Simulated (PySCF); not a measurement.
Gas-phase reaction: 3 N₂O ⇌ 3 N₂ + O₃

Computed with PySCF (xtb for GFN2) and rigid-rotor harmonic-oscillator thermochemistry at 1 bar. The comparison is the NASA 1993 polynomial table, which mixes measured and estimated data. After a fit of one offset per element over all species, the range-separated, M06-2X, PBE0/def2-QZVP and CCSD(T)/def2-TZVPP enthalpies, where run, lie to one side of the table for O₃ (+19 kJ/mol): a fault of the table's entry, another state or a shared error of the levels is possible; this was not checked at source. † marks an energy on the PBE0/def2-TZVP geometry and frequencies; other levels use their own. MP2 freezes the core. 6-31G* has spherical d functions here. All species are closed-shell singlets. B3LYP is the form with VWN-RPA correlation. MP2 isn't extrapolated to the basis-set limit; its ΔH°(298 K) is -33.7 kJ in def2-SVP and -50.6 kJ in def2-TZVPP. The harmonic model lacks anharmonicity and excited electronic states, which grow with temperature; levels with a mode under 35 cm⁻¹ are left out. Strong static correlation: O₃.

| level | ΔH°(298 K), kJ | minus table | ΔG°(1000 K), kJ |
|---|---|---|---|
| table | -103.0 | - | -257.2 |
| B3LYP/6-31G* | -3.3 | 99.7 | -157.5 |
| B3LYP/def2-TZVP† | -19.5 | 83.5 | -174.6 |
| GFN2-xTB | 804.8 | 907.8 | 652.9 |
| HF/def2-TZVP† | -152.0 | -49.0 | -307.1 |
| M06-2X/def2-TZVP† | -40.8 | 62.2 | -195.9 |
| MP2/def2-SVP† | -33.7 | 69.3 | -188.8 |
| PBE/def2-SVP | 109.7 | 212.7 | -44.1 |
| PBE0/def2-QZVP† | 31.9 | 134.9 | -123.2 |
| r2SCAN/def2-TZVP† | 44.9 | 147.9 | -110.2 |
| LDA/def2-TZVP† | 159.3 | 262.3 | 4.2 |
| ωB97M-V/def2-TZVP† | -75.0 | 28.0 | -230.1 |
